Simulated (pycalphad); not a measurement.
Effect of Cu content in Ni-Cu

Computed with pycalphad from the COST 507 light-alloy database (1999), at 1 atm. These are 1990s assessments: newer ones move some temperatures and phases. Amounts are mole fractions of atoms. Kinetics are ignored, which matters at the lower temperatures.

```
alloy              liquidus (°C)  first solid  solidus (°C)  phases at 477 °C
-----------------  -------------  -----------  ------------  ----------------
Ni-7.67Cu (at.%)            1432          fcc          1426          fcc 1.00
Ni-30.7Cu (at.%)            1368          fcc          1335          fcc 1.00
Ni-46.05Cu (at.%)           1324          fcc          1276          fcc 1.00
Ni-61.4Cu (at.%)            1274          fcc          1223          fcc 1.00
Ni-92.1Cu (at.%)            1131          fcc          1115          fcc 1.00
```
